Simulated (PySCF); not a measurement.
Stepwise substitution at one centre (Si OCH3-C2H5). Gas-phase values, no solvent. One relaxed conformer stands for each flexible species; it need not be the lowest. Strings in code marks are SMILES.

The HOMO from two functionals at the same geometries (B3LYP-D3(BJ)/def2-SVP), both in PySCF: PBE-D3(BJ)/def2-TZVP and TPSSh-D3(BJ)/def2-TZVP. 

```tsv
species	TPSSh-D3(BJ)/def2-TZVP (eV)
0 of 4 OCH3 replaced by C2H5 (`CO[Si](OC)(OC)OC`)	-7.18
1 of 4 OCH3 replaced by C2H5 (`CC[Si](OC)(OC)OC`)	-7.05
2 of 4 OCH3 replaced by C2H5 (`CC[Si](CC)(OC)OC`)	-6.62
3 of 4 OCH3 replaced by C2H5 (`CC[Si](CC)(CC)OC`)	-6.58
4 of 4 OCH3 replaced by C2H5 (`CC[Si](CC)(CC)CC`)	-6.99
```

Question: What does PBE-D3(BJ)/def2-TZVP give for each?

Answer: 
- 0 of 4 OCH3 replaced by C2H5 (`CO[Si](OC)(OC)OC`): -6.46
- 1 of 4 OCH3 replaced by C2H5 (`CC[Si](OC)(OC)OC`): -6.36
- 2 of 4 OCH3 replaced by C2H5 (`CC[Si](CC)(OC)OC`): -5.97
- 3 of 4 OCH3 replaced by C2H5 (`CC[Si](CC)(CC)OC`): -5.91
- 4 of 4 OCH3 replaced by C2H5 (`CC[Si](CC)(CC)CC`): -6.36
Over these rows, drawn at random from the members with no instability flagged (it was tested for open shells, ions and some series alone), PBE minus TPSSh-D3(BJ): mean +0.67 eV, from +0.63 eV to +0.72 eV.
